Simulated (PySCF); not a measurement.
Gas-phase reaction: GeI₂ + GeO₂ + H₂O₂ = 2 HOI + 2 GeO

Energies from PySCF (xtb for GFN2), thermal terms from the rigid-rotor harmonic-oscillator model, ideal gas at 1 bar. S°(298 K) at PBE0/def2-TZVP differs from the NASA 1993 table for H₂O₂ (-8 J/mol/K); whether the harmonic model or the table's entry is off was not settled. † marks an energy on the PBE0/def2-TZVP geometry and frequencies; other levels use their own. CCSD(T) freezes the core. All species are closed-shell singlets. I: scalar-relativistic def2 core potential, no spin-orbit coupling. Ge: all electrons, no relativistic terms. No R ln 2 is added for the mirror-image form of H₂O₂. GeO₂: computed as isolated molecules; such fragments, hydroxides, amides, oligomers or adducts are transient or little studied in the gas. CCSD(T) isn't extrapolated to the basis-set limit; its ΔH°(298 K) is 5.0 kJ in def2-SVP and -7.7 kJ in def2-TZVPP. The harmonic model lacks anharmonicity and excited electronic states, which grow with temperature; levels with a mode under 35 cm⁻¹ are left out. Internal rotation in H₂O₂ is treated as a harmonic vibration of one conformer, which makes the entropy rough. Soft modes under 120 cm⁻¹ make the harmonic entropy rough for GeI₂. Warning, large T1 diagnostic: GeO, GeO₂ (CCSD(T)/def2-SVP†). Warning, point group unlike the PBE0 one: H₂O₂ (GFN2-xTB).

ΔH° and ΔS° at 298 K: BLYP/def2-TZVP† -26 kJ, 151 J/K; CCSD(T)/def2-SVP† 5 kJ, 151 J/K; GFN2-xTB 40 kJ, 145 J/K.

Q: With the heat capacities included, give log10 K (1 bar) at 1200, 1400, 1600, 2000, 2500 K from BLYP/def2-TZVP†, CCSD(T)/def2-SVP†, GFN2-xTB.

A: 
```
T (K)  BLYP/def2-TZVP†  CCSD(T)/def2-SVP†  GFN2-xTB
-----  ---------------  -----------------  --------
1200               8.7                7.4       5.5
1400               8.5                7.3       5.7
1600               8.3                7.3       5.9
2000               8.1                7.3       6.0
2500               7.8                7.2       6.1
```
